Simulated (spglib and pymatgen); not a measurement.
# BaHg: one structure

BaHg: cubic, a = 4.1788 Å, b = 4.1788 Å, c = 4.1788 Å, α = 90.00°, β = 90.00°, γ = 90.00°.

**Question.** Compute d for (3 -2 2) and (-1 2 1) and their interplanar angle.

**Answer.** d(3 -2 2) = 1.013 Å, d(-1 2 1) = 1.706 Å, angle between normals 119.7°; both lie in the zone [-6 -5 4].

**Question.** Give the spacings of the planes (2 2 -1) and (331) and the angle between them.

**Answer.** d(2 2 -1) = 1.393 Å, d(331) = 0.959 Å, angle between normals 32.7°; both lie in the zone [1 -1 0].

**Question.** Give the spacings of the planes (-2 1 3) and (332) and the angle between them.

**Answer.** d(-2 1 3) = 1.117 Å, d(332) = 0.891 Å, angle between normals 80.2°; both lie in the zone [-7 13 -9].

Coordinates from mp-2197 of the Materials Project (computed, not measured). (spglib and pymatgen; tolerance 0.01 Å.)
